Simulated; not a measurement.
Run on MgO (P1, 2 atoms in the cell): relaxation of cell and atoms.

Computed with PBE (plane waves, PAW).

```
CELL_PARAMETERS angstrom
      0.00000     2.09700     2.09700
      2.09700     0.00000     2.09700
      2.09700     2.09700     0.00000
ATOMIC_POSITIONS crystal
  Mg 0.00189 0.99238 0.00679
  O  0.49811 0.50762 0.49321
```

Reference input (self-consistent single point, DFT, PBE, plane waves, default PAW files): kpoints.mp_grid.grid = 11 11 11; hamiltonian.xc = pbe; hamiltonian.pseudopotentials = {kind: paw} (the program's default PAW files); scf.occupations.method = fixed. This run's input differs from it in these lines:

```diff
@@ -18,2 +18,4 @@
     method: fixed
+relax:
+  cell: {}
 output:
```

Log, with long lists cut:

```
   [... SCF lines of the steps left out ...]
relax step   1: F+E_penalty+E_count = -2494.11682879 eV  Δ(F+E_penalty+E_count) = +0.000e0 eV  max|allowed force component| = 2.124e-1 eV/Å  Δτ_max = 0.0000 Å  P = +7.099 GPa  Ω = 18.443 Å³  (6 SCF iters, dr2 threshold 1.00e-7 eV, accepted)
relax step   2: F+E_penalty+E_count = -2494.12819400 eV  Δ(F+E_penalty+E_count) = -1.137e-2 eV  max|allowed force component| = 1.684e-1 eV/Å  Δτ_max = 0.0031 Å  P = +3.911 GPa  Ω = 18.769 Å³  energy of the carried Pulay correction = -1.216e-3 eV  (5 [...]
   [... lines left out ...]
relax step   7: F+E_penalty+E_count = -2494.13880553 eV  Δ(F+E_penalty+E_count) = +1.092e-4 eV  max|allowed force component| = 1.988e-4 eV/Å  Δτ_max = 0.0000 Å  P = +0.019 GPa  Ω = 19.240 Å³  energy of the carried Pulay correction = -1.550e-4 eV  (3 [...]
relax step   8: F+E_penalty+E_count = -2494.13892515 eV  Δ(F+E_penalty+E_count) = -1.196e-4 eV  max|allowed force component| = 2.039e-4 eV/Å  Δτ_max = 0.0000 Å  P = +0.023 GPa  Ω = 19.240 Å³  stress off target by 2.61e-2 GPa  SCF on the basis [...]
basis re-selected at this cell: Δ(F+E_penalty+E_count) = -1.196e-4 eV, ΔP = +0.004 GPa vs the last step
Stability not checked: this state was not tested for a lower state beside it, because too few of the mixer's solves of this state at the end of the SCF gave a …
Free energy (F): -2494.138925 eV
Internal energy: -2494.138925 eV  (E = F + TS)
E sigma→0 (E₀):  -2494.138925 eV
Fermi energy:    7.775565 eV
--- Forces (eV/Å), atoms counted from 1 ---
  atom   1  Mg    -0.00002955     0.00020406    -0.00017355
  atom   2  O      0.00002953    -0.00020379     0.00017338
   [... lines left out ...]
  cell:  # Å, volume = 19.2401 Å³
    - [-5.083293639446391e-7, 2.12675558205591, 2.126786105036575]
    - [2.1268208235277677, -1.204915822537713e-5, 2.126797645865436]
    - [2.1268182346211693, 2.1267645339781724, -9.460251626945191e-6]
  atoms:
    - { symbol: Mg, position: [-1.4892587413265054e-6, 1.0115330258989682e-5, -8.645712413739308e-6] }
    - { symbol: O, position: [0.5000014892587412, 0.4999898846697413, 0.5000086457124135] }
```

The run converged. 

Summary of the result:
- Free energy E − TS (on the zero of these files) = -2494.1389 eV
- Top of the valence band (on the code's own zero) = 7.78 eV
- Gap on the k-point mesh = 4.46 eV
- Pressure = 0.02 GPa
- Final cell = a = c = 3.0077 Å, b = 3.0078 Å, α = β = γ = 60.00°
- Final volume per atom = 9.62 Å³
- Relaxation steps = 8

The starting cell comes from a database of computed structures (which also holds hypothetical and non-ambient phases and stackings), without a prior relaxation at this level. Its atoms were displaced at random from the sites of space group no. 225. The program's pressure includes its estimate of the finite-basis (Pulay) stress. Without the estimate this run gives -0.58 GPa.

Cost on one core of a shared machine: roughly 2 min.

Keys are those of the program.
